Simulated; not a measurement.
## Energy per area of a face: (100) film, 2 layers, bare

Level of theory: PBE (plane waves to 420 eV, PAW).

Against the bulk crystal on the same in-plane k-mesh (and the ending's molecule); atoms relaxed in the symmetry of the start, in-plane lattice held, smallest surface cell. Spin was allowed only where a name says so.

Spin-orbit coupling is left out.

```csv
material,energy per area (J/m²)
Ba (bcc),0.32
K (bcc),0.12
Na (bcc),0.23
"Fe (bcc), spin-polarised, net moment 5.9 μB",2.46
"W (bcc), spin-polarised, net moment 0.0 μB",3.35
"V (bcc), spin-polarised, net moment 0.0 μB",…
"Ta (bcc), spin-polarised, net moment 0.0 μB",2.71
"Mo (bcc), spin-polarised, net moment 0.0 μB",2.91
Li (bcc),…
```

Q: Fill in the missing entries.

A: 
- V (bcc), spin-polarised, net moment 0.0 μB, energy per area (J/m²): 2.68
- Li (bcc), energy per area (J/m²): 0.47
